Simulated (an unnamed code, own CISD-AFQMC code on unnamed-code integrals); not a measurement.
HClGeO, SMILES `[OH][Ge][Cl]` (lower singlet; H–O–Ge–Cl torsion 180°) (charge 0, multiplicity 1). This singlet lies 2.77 eV below the relaxed triplet at the level frozen-core CCSD(T)/cc-pVTZ // B3LYP-D3(BJ)/def2-TZVP (unnamed code).

Z-matrix (Å, degrees):
```
O
H 1 0.9654
Ge 1 1.7959 2 113.13
Cl 3 2.2059 1 96.32 2 -179.93
```
Charge 0, multiplicity 1.

Frozen-core correlation energies in cc-pVDZ at a geometry from B3LYP-D3(BJ)/def2-TZVP, on an HF energy of -2610.35193 Ha (<S^2> = 0.00). Wave-function levels are from the unnamed code, the walk from an own CISD-AFQMC code on the unnamed code integrals (time step 0.005/Ha, trial state from CCSD amplitudes, largest double 0.07).

```json
[
 {"level": "MP2", "correlation energy (mHa)": "-417.2"},
 {"level": "CCSD", "correlation energy (mHa)": "-440.8"},
 {"level": "CCSD(T)", "correlation energy (mHa)": "-453.0"},
 {"level": "CCSDT(Q)", "correlation energy (mHa)": "-455.1"}
]
```

Problem. What correlation energy does phaseless AFQMC give, and where does it lie among these levels?

Solution. -455.0 ± 0.4 mHa (one standard error). AFQMC minus each level: MP2 -37.8 mHa, CCSD -14.3 mHa, CCSD(T) -2.1 mHa, CCSDT(Q) +0.1 mHa.
